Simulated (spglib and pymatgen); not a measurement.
Space group P2₁ (No. 4); a = 6.107 Å, b = 5.751 Å, c = 8.285 Å, α = 90.00°, β = 102.25°, γ = 90.00°

```json
[
 {"atom": "Gd", "site": "2a", "symmetry": "1", "x": "0.3436", "y": "0.8008", "z": "0.3132"},
 {"atom": "Zr", "site": "2a", "symmetry": "1", "x": "0.8110", "y": "0.2915", "z": "0.2247"},
 {"atom": "F", "site": "2a", "symmetry": "1", "x": "0.4524", "y": "0.1113", "z": "0.4747"},
 {"atom": "F", "site": "2a", "symmetry": "1", "x": "0.0691", "y": "0.0717", "z": "0.2288"},
 {"atom": "F", "site": "2a", "symmetry": "1", "x": "0.0408", "y": "0.5490", "z": "0.2399"},
 {"atom": "F", "site": "2a", "symmetry": "1", "x": "0.4540", "y": "0.0050", "z": "0.7882"},
 {"atom": "F", "site": "2a", "symmetry": "1", "x": "0.2444", "y": "0.8007", "z": "0.0227"},
 {"atom": "F", "site": "2a", "symmetry": "1", "x": "0.1366", "y": "0.7926", "z": "0.5266"},
 {"atom": "F", "site": "2a", "symmetry": "1", "x": "0.6210", "y": "0.0012", "z": "0.2159"}
]
```

### Question
Which reflections appear in the electron diffraction pattern down [101]?

### Answer
one of each Friedel pair, out to 0.66 1/Å (kinematic intensities, thin crystal, no double diffraction; above 0.5 % of the strongest):

| hkl | g (1/Å) | d (Å) | I (%) |
|---|---|---|---|
| 1 0 -1 | 0.186 | 5.380 | 8.3 |
| 1 1 -1 | 0.255 | 3.929 | 33 |
| 1 -1 -1 | 0.255 | 3.929 | 33 |
| 020 | 0.348 | 2.875 | 80 |
| 2 0 -2 | 0.372 | 2.690 | 47 |
| 1 2 -1 | 0.394 | 2.536 | 2.5 |
| 1 -2 -1 | 0.394 | 2.536 | 2.5 |
| 2 2 -2 | 0.509 | 1.964 | 38 |
| 2 -2 -2 | 0.509 | 1.964 | 38 |
| 1 3 -1 | 0.554 | 1.806 | 6.9 |
| 1 -3 -1 | 0.554 | 1.806 | 6.9 |
| 3 0 -3 | 0.558 | 1.793 | 19 |
| 3 1 -3 | 0.584 | 1.712 | 18 |
| 3 -1 -3 | 0.584 | 1.712 | 18 |
| 3 2 -3 | 0.657 | 1.522 | 12 |
| 3 -2 -3 | 0.657 | 1.522 | 12 |

Structure: Materials Project mp-1212520, relaxed with DFT. (spglib and pymatgen; tolerance 0.01 Å.)
